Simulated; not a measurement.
# Changing one interface of Al/AlN/Al, part 3 of 3

The clean Al/AlN/Al junction against two with a changed interface. Both electrodes are Al fcc(001); the barrier is AlN rock salt(001) (non-polar). In the first transport cell, after relaxation, the nearest pair of electrode and barrier is Al–N at 2.22 Å, along the normal, at the lower face and Al–N at 2.22 Å, along the normal, at the upper one. Added layers are forced onto the same net, whatever their own spacing. All share a net of side 2.878 Å, which strains the lower electrode by +0.8 % and the barrier by +0.0 %, against typed lattice constants near PBE's. The first steps treat the bulk electrodes alone.

PBE DFT, plane waves, PAW files (the session's first sound run).

So far, transmission at the Fermi level (a spin, zone mean): step 4 (the open system: T(E), inserted clean, atomic planes in the barrier 4) 0.00408; step 5 (conductance, inserted clean, atomic planes in the barrier 4) 0.00631; step 7 (the open system: T(E), inserted 1 monolayer of Hf at the left face, gap between …) 0.00256; step 8 (conductance, inserted 1 monolayer of Hf at the left face, gap between the …) 0.00851.

## Step 10: Transmission over a wide range of energy, inserted 2 monolayer of Ti at the left face, gap between the electrodes 14.56 Å

This step: PBE DFT, plane waves, PAW files; ballistic transmission by layer matching between semi-infinite leads.

System of this step: Al/2 monolayer of Ti/AlN/Al. The cell holds 26 atoms: 20 Al, 2 Ti and 4 N. Its edges and angles: a = 2.878 Å, b = 2.878 Å, c = 56.573 Å, α = 90.0°, β = 90.0°, γ = 90.0°. Regions: left electrode, 8 atoms (8 Al); barrier, 10 atoms (2 Ti, 4 N and 4 Al); right electrode, 8 atoms (8 Al). Vacuum lies along c.

File input.yaml:

```yaml
crystal:
  lattice:
    - [2.878, 0.0, 0.0]
    - [0.0, 2.878, 0.0]
    - [0.0, 0.0, 56.5732624253]
  atoms:
    - { symbol: Al, position: [0.5, 0.5, 0.1237333627] }
    - { symbol: Al, position: [0.0, 0.0, 0.1588808694] }
    - { symbol: Al, position: [0.5, 0.5, 0.1940283761] }
    - { symbol: Al, position: [0.0, 0.0, 0.2291758827] }
    - { symbol: Al, position: [0.5, 0.5, 0.2643233894] }
    - { symbol: Al, position: [0.0, 0.0, 0.2994708961] }
    - { symbol: Al, position: [0.5, 0.5, 0.3346184027] }
    - { symbol: Al, position: [0.0, 0.0, 0.3710045749] }
    - { symbol: Ti, position: [0.5, 0.5, 0.4070307264] }
    - { symbol: Ti, position: [0.0, 0.0, 0.4426972519] }
    - { symbol: "N", position: [0.0, 0.0, 0.4812967808] }
    - { symbol: Al, position: [0.5, 0.5, 0.4808462624] }
    - { symbol: "N", position: [0.5, 0.5, 0.5171667825] }
    - { symbol: Al, position: [0.0, 0.0, 0.5171560647] }
    - { symbol: "N", position: [0.0, 0.0, 0.5532601379] }
    - { symbol: Al, position: [0.5, 0.5, 0.5530890173] }
    - { symbol: "N", position: [0.5, 0.5, 0.5892410673] }
    - { symbol: Al, position: [0.0, 0.0, 0.5894894984] }
    - { symbol: Al, position: [0.5, 0.5, 0.6283675179] }
    - { symbol: Al, position: [0.0, 0.0, 0.6653815973] }
    - { symbol: Al, position: [0.5, 0.5, 0.7005291039] }
    - { symbol: Al, position: [0.0, 0.0, 0.7356766106] }
    - { symbol: Al, position: [0.5, 0.5, 0.7708241173] }
    - { symbol: Al, position: [0.0, 0.0, 0.8059716239] }
    - { symbol: Al, position: [0.5, 0.5, 0.8411191306] }
    - { symbol: Al, position: [0.0, 0.0, 0.8762666373] }
kpoints:
  mp_grid: { grid: [10, 10, 1] }
scf:
  occupations: { method: fermi_dirac, width: 0.1 }
  max_iter: 150
hamiltonian:
  xc: pbe
output:
  transmission:
    kmesh: [12, 12]
    e_range: [-3, 3]
    de: 0.1
    leads: [[3, 4], [22, 23]]
  dos: { projected: true, e_range: [-6, 5], de: 0.05 }
  write_potential: true
  write_density: true
  volumetric_format: npy
```

Run with:

```console
$ dft run input.yaml --threads 4 --pin off --max-ram 10240MiB --backend cpu --events-out ev --progress --plain --runs-dir out
```

It took 94 s on 4 threads of Arm Neoverse V1, shared host; peak memory 1.6 GiB; 6 min of CPU time.

One spin. The transmission, zone mean by energy, zero at the Fermi level:

```csv
energy (eV),"transmission, zone mean"
-3.00,0.0940
-2.80,0.121
-2.70,0.0909
-2.40,0.00834
-2.10,0.00218
-1.90,0.00246
-1.60,0.00557
-1.30,0.00285
-1.00,0.00427
-0.80,0.0152
-0.70,0.0133
-0.40,0.00118
-0.10,0.00438
0.00,0.00342
0.10,0.00203
0.40,0.00299
0.70,0.00560
1.00,0.00442
1.30,0.00990
1.60,0.0109
1.90,0.00939
2.10,0.0128
2.20,0.0227
2.40,0.0160
2.70,0.0660
3.00,0.108
```

At the Fermi level the transmission is 0.0034, as a zone mean for one spin on this coarse mesh. In the worse lead the potential repeats within 54 meV, which the program flags as too much for a lead, so G carries that doubt.

## Step 11: Conductance, inserted 2 monolayer of Ti at the left face, gap between the electrodes 14.56 Å

input.yaml: that of step 10 with these lines changed.

```diff
@@ -41,9 +41,5 @@
   transmission:
-    kmesh: [12, 12]
-    e_range: [-3, 3]
-    de: 0.1
+    kmesh: [26, 26]
+    e_range: [-0.26, 0.27]
+    de: 0.0375
     leads: [[3, 4], [22, 23]]
-  dos: { projected: true, e_range: [-6, 5], de: 0.05 }
-  write_potential: true
-  write_density: true
-  volumetric_format: npy
```

It took 2.2 min on 4 threads; peak memory 1.4 GiB.

One spin. Transmission, zone mean against energy, zero at the Fermi level:

| energy (eV) | transmission, zone mean |
| --- | --- |
| -0.260 | 0.00265 |
| -0.223 | 0.00127 |
| -0.185 | 0.00160 |
| -0.147 | 0.00219 |
| -0.110 | 0.00372 |
| -0.072 | 0.0103 |
| -0.035 | 0.0123 |
| 0.003 | 0.00753 |
| 0.040 | 0.00989 |
| 0.077 | 0.00442 |
| 0.115 | 0.00355 |
| 0.152 | 0.00356 |
| 0.190 | 0.00456 |
| 0.228 | 0.00381 |
| 0.265 | 0.00246 |

G = 9.0e12 S/m² (1/G = 0.111 Ω µm²), 1.5 times the clean junction, a change inside the error estimates. The largest error estimate is 183 %, from the leads' potential steps. In the worse lead the potential repeats within 54 meV, which the program flags as too much for a lead, so G carries that doubt.

## Step 12: The runs side by side

This step: Conductance with and without an inserted layer.

No new run: the results side by side.

Ladder, by row:

```
                             level        run  G (S/m²)  resistance beyond half of each lead's own (Ω µm²)  core seconds
                             clean  converged   5.89e12                                             0.1691         360.6
1 monolayer of Hf at the left face  converged   7.38e12                                             0.1348         424.7
2 monolayer of Ti at the left face  converged   8.98e12                                             0.1107         481.9
```

## Step 13: A repeat with changed settings

This step: PBE DFT, plane waves, PAW files; ballistic transmission by layer matching between semi-infinite leads; changed: scf.eigensolver.kind = "davidson", basis.precision = "f64", scf.mixing.algorithm = "broyden", scf.mixing.beta = 0.7.

System of this step: Al/AlN/Al. The cell holds 24 atoms: 20 Al and 4 N. Its edges and angles: a = 2.878 Å, b = 2.878 Å, c = 52.596 Å, α = 90.0°, β = 90.0°, γ = 90.0°. Regions: left electrode, 8 atoms (8 Al); barrier, 8 atoms (4 N and 4 Al); right electrode, 8 atoms (8 Al). Vacuum lies along c.

This run repeats an earlier one, its twin (the spectrum run, 4 atomic planes between the electrodes, clean), with four settings changed (scf.eigensolver.kind, scf.mixing.algorithm, scf.mixing.beta, basis.precision; files written aside). It is meant to test how the run responds to these settings. Where the input is shown as a difference, that is against the step before, not the twin.

File input.yaml:

```yaml
crystal:
  lattice:
    - [2.878, 0.0, 0.0]
    - [0.0, 2.878, 0.0]
    - [0.0, 0.0, 52.5955218226]
  atoms:
    - { symbol: Al, position: [0.5, 0.5, 0.1330911788] }
    - { symbol: Al, position: [0.0, 0.0, 0.1708968522] }
    - { symbol: Al, position: [0.5, 0.5, 0.2087025255] }
    - { symbol: Al, position: [0.0, 0.0, 0.2465081989] }
    - { symbol: Al, position: [0.5, 0.5, 0.2843138723] }
    - { symbol: Al, position: [0.0, 0.0, 0.3221195456] }
    - { symbol: Al, position: [0.5, 0.5, 0.359925219] }
    - { symbol: Al, position: [0.0, 0.0, 0.3996945781] }
    - { symbol: "N", position: [0.0, 0.0, 0.4418691472] }
    - { symbol: Al, position: [0.5, 0.5, 0.4414834752] }
    - { symbol: "N", position: [0.5, 0.5, 0.4805566609] }
    - { symbol: Al, position: [0.0, 0.0, 0.4807170897] }
    - { symbol: "N", position: [0.0, 0.0, 0.5194433724] }
    - { symbol: Al, position: [0.5, 0.5, 0.5192829307] }
    - { symbol: "N", position: [0.5, 0.5, 0.5581308528] }
    - { symbol: Al, position: [0.0, 0.0, 0.5585165429] }
    - { symbol: Al, position: [0.5, 0.5, 0.6003054214] }
    - { symbol: Al, position: [0.0, 0.0, 0.640074781] }
    - { symbol: Al, position: [0.5, 0.5, 0.6778804544] }
    - { symbol: Al, position: [0.0, 0.0, 0.7156861277] }
    - { symbol: Al, position: [0.5, 0.5, 0.7534918011] }
    - { symbol: Al, position: [0.0, 0.0, 0.7912974745] }
    - { symbol: Al, position: [0.5, 0.5, 0.8291031478] }
    - { symbol: Al, position: [0.0, 0.0, 0.8669088212] }
kpoints:
  mp_grid: { grid: [10, 10, 1] }
scf:
  occupations: { method: fermi_dirac, width: 0.1 }
  max_iter: 150
  eigensolver: { kind: davidson }
  mixing: { algorithm: broyden, beta: 0.7 }
hamiltonian:
  xc: pbe
output:
  transmission:
    kmesh: [12, 12]
    e_range: [-2.5, 2.5]
    de: 0.1
    leads: [[3, 4], [20, 21]]
  dos: { projected: true, e_range: [-6, 5], de: 0.05 }
  write_potential: true
  write_density: true
  volumetric_format: npy
basis:
  precision: f64
```

Elapsed: 60 s, on 4 threads; peak memory 1.2 GiB.

This step gave:

- free energy: -12292.8114 eV
- Fermi energy: 5.872 eV
- transmission at the Fermi level (a spin, zone mean): 0.004075
- channels of the lower lead: 1.674
- channels of the upper lead: 1.674
- potential step in the lower lead: 54.4 meV
- potential step in the upper lead: 38.8 meV

One spin. Table of transmission, zone mean by energy, zero at the Fermi level:

```
energy (eV)  transmission, zone mean
      -2.50                  0.00922
      -2.40                  0.00763
      -2.20                  0.00564
      -2.10                  0.00495
      -2.00                  0.00441
      -1.80                  0.00355
      -1.70                  0.00315
      -1.60                  0.00288
      -1.40                  0.00272
      -1.30                  0.00268
      -1.10                  0.00315
      -1.00                  0.00515
      -0.90                   0.0311
      -0.80                   0.0568
      -0.70                  0.00967
      -0.60                  0.00471
      -0.50                  0.00560
      -0.30                  0.00523
      -0.20                  0.00591
      -0.10                  0.00548
       0.00                  0.00407
       0.10                  0.00360
       0.20                  0.00415
       0.30                  0.00775
       0.40                   0.0134
       0.50                   0.0134
       0.60                  0.00778
       0.70                  0.00574
       0.90                  0.00671
       1.00                  0.00716
       1.10                  0.00735
       1.30                  0.00709
       1.40                  0.00775
       1.60                  0.00977
       1.70                   0.0110
       1.80                   0.0121
       2.00                   0.0109
       2.10                   0.0157
       2.20                   0.0215
       2.40                   0.0274
       2.50                   0.0611
```

One spin. The open channels, zone mean by energy, zero at the Fermi level:

```csv
energy (eV),lower lead,upper lead
-2.50,1.49,1.49
-2.30,1.46,1.46
-2.00,1.51,1.51
-1.80,1.51,1.51
-1.50,1.44,1.44
-1.30,1.53,1.53
-1.10,1.51,1.51
-0.80,1.59,1.59
-0.60,1.56,1.56
-0.40,1.62,1.62
-0.10,1.62,1.62
0.00,1.67,1.67
0.10,1.55,1.55
0.40,1.72,1.72
0.60,1.72,1.72
0.80,1.83,1.83
1.10,1.87,1.87
1.30,1.84,1.84
1.50,1.87,1.92
1.80,1.90,1.90
2.00,1.95,1.95
2.30,2.09,2.09
2.50,2.15,2.15
```

Transmission over k1 and k2. At 0.0000 eV from the Fermi level.

log10 of the mean of each cell; the least values stand at a floor. Values, 12 rows by 12 columns:
```
-2.5 -1.5 -3.4 -2.6 -4.6 -2.3 -1.9 -2.3 -4.6 -2.6 -3.4 -1.5
-3.9 -3.4 -2.6 -2.6 -3.0 -1.9 -1.8 -1.9 -3.0 -2.6 -2.6 -3.4
-2.6 -2.6 -2.6 -3.8 -4.7 -3.8 -2.8 -3.8 -4.7 -3.8 -2.6 -2.6
-4.5 -4.6 -3.0 -4.7 -3.7 -3.2 -3.1 -3.2 -3.7 -4.7 -3.0 -4.6
-2.4 -2.3 -1.9 -3.8 -3.2 -3.0 -2.2 -3.0 -3.2 -3.8 -1.9 -2.3
-2.0 -1.9 -1.8 -2.8 -3.1 -2.2 -1.6 -2.2 -3.1 -2.8 -1.8 -1.9
-2.4 -2.3 -1.9 -3.8 -3.2 -3.0 -2.2 -3.0 -3.2 -3.8 -1.9 -2.3
-4.5 -4.6 -3.0 -4.7 -3.7 -3.2 -3.1 -3.2 -3.7 -4.7 -3.0 -4.6
-2.6 -2.6 -2.6 -3.8 -4.7 -3.8 -2.8 -3.8 -4.7 -3.8 -2.6 -2.6
-3.9 -3.4 -2.6 -2.6 -3.0 -1.9 -1.8 -1.9 -3.0 -2.6 -2.6 -3.4
-2.5 -1.5 -3.4 -2.6 -4.6 -2.3 -1.9 -2.3 -4.6 -2.6 -3.4 -1.5
-1.8 -2.5 -3.9 -2.6 -4.5 -2.4 -2.0 -2.4 -4.5 -2.6 -3.9 -2.5
```
Columns: k1 (b1) from -0.5 to 0.417; rows upwards: k2 (b2) from -0.5 to 0.417.

Open channels of the lower lead over k1 and k2. At 0.0000 eV from the Fermi level.

Ten even steps from '0' (1.00) to '9' (4.00):
```
960333333306
306300000360
333003330033
330000000003
330300000303
330300000303
330300000303
330000000003
333003330033
306300000360
960333333306
993333333339
```
Columns: k1 (b1) from -0.5 to 0.417; rows upwards: k2 (b2) from -0.5 to 0.417.

Projected DOS an atom over height of the atomic layer and energy from the Fermi level. Layers: Al Al Al Al Al Al Al Al AlN AlN AlN AlN Al Al Al Al Al Al Al Al; projections on atoms miss part of the total, and the computed bands can run out at the top of the range; a column is the mean of 2 neighbouring layers, the last of those left over.

Values in states/eV, 22 rows by 10 columns, each cell a mean:
```
0.322 0.265 0.286 0.290 0.219 0.219 0.290 0.286 0.265 0.322
0.360 0.324 0.327 0.321 0.149 0.149 0.321 0.327 0.324 0.360
0.453 0.399 0.375 0.375 0.123 0.123 0.375 0.375 0.399 0.453
0.390 0.323 0.350 0.354 0.099 0.099 0.354 0.350 0.323 0.390
0.475 0.388 0.393 0.427 0.097 0.097 0.427 0.393 0.388 0.475
0.452 0.390 0.371 0.402 0.079 0.079 0.402 0.371 0.390 0.452
0.501 0.416 0.435 0.436 0.057 0.057 0.436 0.435 0.416 0.501
0.422 0.359 0.371 0.381 0.066 0.066 0.381 0.371 0.359 0.422
0.464 0.376 0.356 0.395 0.085 0.085 0.395 0.356 0.376 0.464
0.459 0.439 0.435 0.408 0.066 0.066 0.408 0.435 0.439 0.459
0.401 0.370 0.352 0.343 0.064 0.064 0.343 0.352 0.370 0.401
0.432 0.370 0.366 0.418 0.070 0.070 0.418 0.366 0.370 0.432
0.376 0.311 0.336 0.380 0.069 0.069 0.380 0.336 0.311 0.376
0.428 0.377 0.368 0.347 0.041 0.041 0.347 0.368 0.377 0.428
0.472 0.396 0.374 0.347 0.104 0.104 0.347 0.374 0.396 0.472
0.361 0.341 0.344 0.321 0.301 0.301 0.321 0.344 0.341 0.361
0.357 0.349 0.356 0.338 0.488 0.488 0.338 0.356 0.349 0.357
0.310 0.312 0.325 0.308 0.587 0.587 0.308 0.325 0.312 0.310
0.326 0.333 0.339 0.314 0.513 0.513 0.314 0.339 0.333 0.326
0.284 0.329 0.322 0.296 0.557 0.557 0.296 0.322 0.329 0.284
0.269 0.285 0.264 0.260 0.384 0.384 0.260 0.264 0.285 0.269
0.259 0.243 0.261 0.245 0.332 0.332 0.245 0.261 0.243 0.259
```
Columns: height of the atomic layer (Å) from 7.99 to 44.6; rows upwards: energy from the Fermi level (eV) from -6 to 5.

The transmission at the Fermi level, both spins, is 0.00815 against 0.00815 in the twin: no change within 1 %.

## Step 14: Outcome

| Quantity | Value |
| --- | --- |
| conductance, clean | 5.9e12 S/m² |
| conductance, 1 monolayer of Hf at the left face | 7.4e12 S/m² |
| conductance, 2 monolayer of Ti at the left face | 9.0e12 S/m² |

What this shows: With 1 monolayer of Hf at the left face the conductance is 1.3 times that of the clean junction, a change inside the error estimates. With 2 monolayer of Ti at the left face the conductance is 1.5 times that of the clean junction, a change inside the error estimates. The program's largest error estimate on these conductances is 183 %, from the leads' potential steps, in the run that gave 9.0e12 S/m², so that value may be off by a large factor, and what is derived from it shares the doubt. In 3 of these 3 runs a lead's potential steps by more than 25 meV, which the program flags as too much. No spin-orbit coupling, phonons, disorder or image charges enter; the interfaces are ordered, one cell wide and lattice-matched by strain. Semilocal gaps are too small, which can bring a band edge of the barrier nearer to the Fermi level than it is.

[Logs are printed without paths, hosts, clocks, repeated set-up lines and the standing remarks that a program may print on its own settings, such as how far it seeks lower states.]

[Hosts, paths, dates, database ids (printed as entryN), source tags and the programs' standing remarks are cut or masked in the printed files.]
